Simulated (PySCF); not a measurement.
Gas-phase reaction: BH2F + BF3 ⇌ 2 BF2 + H2

Method: PySCF energies plus ideal-gas RRHO corrections (1 bar). † marks an energy on the PBE0/def2-TZVP geometry and frequencies; other levels use their own. Open shells (unrestricted): BF2 (multiplicity 2); the rest are closed-shell singlets. BH2F: computed as isolated molecules; such fragments, hydroxides, amides, oligomers or adducts are transient or little studied in the gas.

```
level               ΔH°(298 K), kJ
------------------  --------------
HF/def2-TZVP†                  376
M06-2X/def2-TZVP†              432
PBE/def2-SVP                   [?]
r2SCAN/def2-TZVP†              [?]
ωB97X-V/def2-TZVP†             454
```

**Question.** Fill in the missing entries.

**Answer.** 
- PBE/def2-SVP, ΔH°(298 K), kJ: 430
- r2SCAN/def2-TZVP†, ΔH°(298 K), kJ: 407
